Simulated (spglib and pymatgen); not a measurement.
```cif
data_Al4Cu12
_chemical_formula_sum 'Al4 Cu12'
_space_group_name_H-M_alt 'Fm-3m'
_space_group_IT_number 225
_space_group_name_Hall '-F 4 2 3'
_cell_length_a 5.77602
_cell_length_b 5.77602
_cell_length_c 5.77602
_cell_angle_alpha 90.000
_cell_angle_beta 90.000
_cell_angle_gamma 90.000
loop_
_atom_site_label
_atom_site_type_symbol
_atom_site_symmetry_multiplicity
_atom_site_Wyckoff_symbol
_atom_site_fract_x
_atom_site_fract_y
_atom_site_fract_z
_atom_site_occupancy
Al1 Al 4 a 0.00000 0.00000 0.00000 1
Cu1 Cu 4 b 0.50000 0.50000 0.50000 1
Cu2 Cu 8 c 0.25000 0.25000 0.25000 1
```

Q: Describe the stacking of atomic layers parallel to (110) and the surface mesh of an ideal cut.

A: Surface mesh 4.084 Å × 5.776 Å, angle 90.0°, area 23.59 Å². The stacking repeats (up to a lateral shift) every 2.042 Å. Layers (atoms within 0.1 Å grouped), per mesh:

```csv
layer,height (Å),atoms,gap to next (Å)
1,0.00,Al Cu3,2.04
```

Coordinates from mp-12777 of the Materials Project (computed, not measured). Analysis: spglib and pymatgen, 0.01 Å.
